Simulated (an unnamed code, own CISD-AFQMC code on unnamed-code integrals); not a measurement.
Members of the series SiXY, Y = H; each row names its spin state. Gas-phase values, no solvent. One relaxed conformer stands for each flexible species; it need not be the lowest. Strings in code marks are SMILES.

Quantity: adiabatic spin-state energy, in eV. HF references are unrestricted for open shells and restricted for singlets. The restricted reference of `[SiH2]`, `[SiH]Cl` and `O[SiH]` is unstable towards unrestricted orbitals. AFQMC values (own CISD-AFQMC code on the unnamed code integrals) carry a statistical error of up to ±0.012 eV (one standard error) and the bias of the phaseless constraint.

Level 1: composite: frozen-core CCSD(T) with HF/cc-pV5Z and the correlation energy extrapolated as X^-3 from cc-pVQZ and cc-pV5Z, plus phaseless AFQMC minus CCSD(T) in cc-pVTZ // PBE0-D3(BJ)/def2-TZVP (unnamed code)
Level 2: CAM-B3LYP/cc-pVTZ // PBE0-D3(BJ)/def2-TZVP (unnamed code)
Level 3: PBE/cc-pVTZ // PBE0-D3(BJ)/def2-TZVP (unnamed code)
Level 4: r2SCAN/cc-pVTZ // PBE0-D3(BJ)/def2-TZVP (unnamed code)

```tsv
species	level 2	level 3	level 4
`O[SiH]`: multiplicity 3 minus multiplicity 1	1.68	1.54	1.32
`[SiH]Cl`: multiplicity 3 minus multiplicity 1	1.45	1.31	1.07
`[SiH2]`: multiplicity 3 minus multiplicity 1	0.86	0.70	0.47
```

What does level 1 give for each?


- `O[SiH]`: multiplicity 3 minus multiplicity 1: 1.74
- `[SiH]Cl`: multiplicity 3 minus multiplicity 1: 1.47
- `[SiH2]`: multiplicity 3 minus multiplicity 1: 0.88
